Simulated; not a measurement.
Unnamed-code run on a (100) slab of SnSe (cut from a parent of space group no. 62; 8 atoms in the cell): self-consistent single point.

Method: PBE, PAW files (plane waves; the unnamed code).

The change in words: vacuum of 7 angstrom (first run: 14 Å). Reference geometry:
```
SnSe
1.0
    4.11387     0.00000     0.00000
    0.00000     4.68681     0.00000
    0.00000     0.00000    22.86659
Sn Se
4 4
Direct
  0.75000   0.37655   0.56042
  0.25000   0.62345   0.43958
  0.25000   0.87655   0.69388
  0.75000   0.12345   0.30612
  0.25000   0.50918   0.32126
  0.75000   0.49082   0.67874
  0.75000   0.00918   0.42445
  0.25000   0.99082   0.57555
```

Reference input (self-consistent single point, DFT, PBE, plane waves, PAW files): basis.ecutwfc = 420 eV; kpoints.mp_grid.grid = 4 3 1; hamiltonian.xc = pbe; hamiltonian.pseudopotentials = {kind: paw} (the program's default PAW files); scf.occupations.method = fermi_dirac; scf.occupations.width = 0.05 eV. This run's input differs from it in these lines:

Input for the unnamed code:
```diff
@@ -5,12 +5,12 @@
     - [0.000000, 4.686807, 0.000000]
-    - [0.000000, 0.000000, 22.866585]
+    - [0.000000, 0.000000, 15.866564]
   atoms:
-    - { symbol: Sn, position: [0.750000, 0.376550, 0.560416] }
-    - { symbol: Sn, position: [0.250000, 0.623450, 0.439584] }
-    - { symbol: Sn, position: [0.250000, 0.876550, 0.693876] }
-    - { symbol: Sn, position: [0.750000, 0.123450, 0.306124] }
-    - { symbol: Se, position: [0.250000, 0.509180, 0.321259] }
-    - { symbol: Se, position: [0.750000, 0.490820, 0.678741] }
-    - { symbol: Se, position: [0.750000, 0.009180, 0.424449] }
-    - { symbol: Se, position: [0.250000, 0.990820, 0.575551] }
+    - { symbol: Sn, position: [0.750000, 0.376550, 0.587070] }
+    - { symbol: Sn, position: [0.250000, 0.623450, 0.412930] }
+    - { symbol: Sn, position: [0.250000, 0.876550, 0.779410] }
+    - { symbol: Sn, position: [0.750000, 0.123450, 0.220590] }
+    - { symbol: Se, position: [0.250000, 0.509180, 0.242402] }
+    - { symbol: Se, position: [0.750000, 0.490820, 0.757598] }
+    - { symbol: Se, position: [0.750000, 0.009180, 0.391117] }
+    - { symbol: Se, position: [0.250000, 0.990820, 0.608883] }
 basis:
```

The program printed (abridged):

```
SCF iter   1: F=—  HF=-45977.665231 eV  |F-HF|=—  |Δ(HF+E_count)|=         —  Δρ=2.32e-2  dr2=3.48e0  ethr=3.10e-3  ⟨swp⟩=7.7  Hψ=1653  notcnv=0
all-band conjugate gradients solve this SCF's bands
preconditioner: auto → Resta (q_TF=auto, 2.334 Å⁻¹)
SCF iter   2: F=—  HF=-45976.782792 eV  |F-HF|=—  |Δ(HF+E_count)|=   8.82e-1  Δρ=9.83e-3  dr2=3.30e-1  ethr=2.90e-3  ⟨swp⟩=3.0  Hψ=640  notcnv=0  defer=21
   [... lines left out ...]
SCF iter   7: F=—  HF=-45976.753486 eV  |F-HF|=—  |Δ(HF+E_count)|=   5.75e-5  Δρ=5.68e-5  dr2=2.50e-5  ethr=2.83e-7  ⟨swp⟩=2.0  Hψ=507  notcnv=0  defer=21
SCF iter   8: F=—  HF=-45976.753527 eV  |F-HF|=—  |Δ(HF+E_count)|=   4.15e-5  Δρ=1.79e-5  dr2=1.94e-6  ethr=2.08e-8  ⟨swp⟩=2.0  Hψ=717  notcnv=0  defer=21
SCF iter   9: F=—  HF=-45976.753527 eV  |F-HF|=—  |Δ(HF+E_count)|=   5.88e-7  Δρ=6.72e-6  dr2=3.24e-7  ethr=1.61e-9  ⟨swp⟩=2.0  Hψ=771  notcnv=0  defer=21
SCF iter  10: F=-45976.753527 eV  HF=-45976.753527 eV  |F-HF|=7.71e-8  |Δ(HF+E_count)|=   1.38e-7  Δρ=3.35e-6  dr2=7.27e-8  ethr=8.33e-11  ⟨swp⟩=12.8  Hψ=2113  notcnv=0
SCF 1 converged in 10 iterations: F = -45976.753527 eV  dr2 = 7.27e-8
Free energy (F): -45976.753527 eV
Internal energy: -45976.753525 eV  (E = F + TS)
E sigma→0 (E₀):  -45976.753526 eV
Entropy (-TS):   -0.000002 eV (-0.000 meV/atom)
Fermi energy:    5.249385 eV
--- Forces (eV/Å), atoms counted from 1 ---
  atom   1  Sn     0.00000000     0.21201792    -0.14867323
  atom   2  Sn     0.00000000    -0.21201792     0.14867323
  atom   3  Sn     0.00000000     0.21685587    -0.02733500
  atom   4  Sn     0.00000000    -0.21685587     0.02733500
  atom   5  Se     0.00000000     0.19760086    -0.23636505
  atom   6  Se     0.00000000    -0.19760086     0.23636505
  atom   7  Se     0.00000000     0.22816274     0.08728669
  atom   8  Se     0.00000000    -0.22816274    -0.08728669
--- Stress (GPa, compression-positive) ---
        1.298038       0.000000       0.000000
        0.000000       0.661033       0.051186
        0.000000       0.051186       0.561984
  P = ⅓ Tr σ = 0.8404 GPa (8.404 kbar)
  The stress holds the Pulay correction. Without it, at fixed plane waves, as pw.x and ABINIT print it: P = 0.8318 GPa
```

The run converged in 10 iterations. Against the reference run the free energy stays essentially unchanged (within 1 meV/atom), the largest force hardly changes (0.312 to 0.308 eV/Å) and the gap on the mesh goes from 1.305 to 1.218 eV.

The starting cell comes from a database of computed structures (which also holds hypothetical and non-ambient phases and stackings), without a prior relaxation at this level. The slab is cut from that crystal, and its faces are unrelaxed. Its lattice was rescaled by up to half a per cent. Spin polarisation is off, though cut faces can carry moments; a gap of a slab can lie between surface states.
